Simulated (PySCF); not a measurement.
Gas-phase reaction: 4 MoO3 + 6 HF = MoF6 + 3 MoO2(OH)2

Computed with PySCF (xtb for GFN2) and rigid-rotor harmonic-oscillator thermochemistry at 1 bar. S°(298 K) at PBE0/def2-TZVP differs from the NASA 1993 table for MoO3 (+7 J/mol/K); whether the harmonic model or the table's entry is off was not settled. † marks an energy on the PBE0/def2-TZVP geometry and frequencies; other levels use their own. MP2 and CCSD(T) freeze the core. All species are closed-shell singlets. Mo: scalar-relativistic def2 core potential, no spin-orbit coupling. No R ln 2 is added for the mirror-image form of MoO2(OH)2. MP2 isn't extrapolated to the basis-set limit; its ΔH°(298 K) is -1009.8 kJ in def2-SVP and -944.9 kJ in def2-TZVPP. CCSD(T) isn't extrapolated to the basis-set limit. The harmonic model lacks anharmonicity and excited electronic states, which grow with temperature; levels with a mode under 35 cm⁻¹ are left out. Strong static correlation: MoO3. Soft modes under 120 cm⁻¹ make the harmonic entropy rough for MoF6. Warning, large T1 diagnostic: MoF6, MoO2(OH)2, MoO3 (CCSD(T)/def2-SVP†). Warning, point group unlike the PBE0 one: MoO2(OH)2 (GFN2-xTB).

```
level              ΔE electronic, kJ  ΔH°(298 K), kJ  ΔS°(298 K), J/K  ΔG°(1200 K), kJ
-----------------  -----------------  --------------  ---------------  ---------------
BLYP/def2-TZVP†                -1228           -1195             -835             -229
CCSD(T)/def2-SVP†              -1221           -1188             -835             -221
GFN2-xTB                       -2372           -2340             -844            -1368
MP2/def2-TZVPP†                 -978            -945             -835               22
PBE0/def2-QZVP†                -1327           -1294             -835             -327
```
ΔH° is lowest at GFN2-xTB and highest at MP2/def2-TZVPP†. No reference value is set beside these.
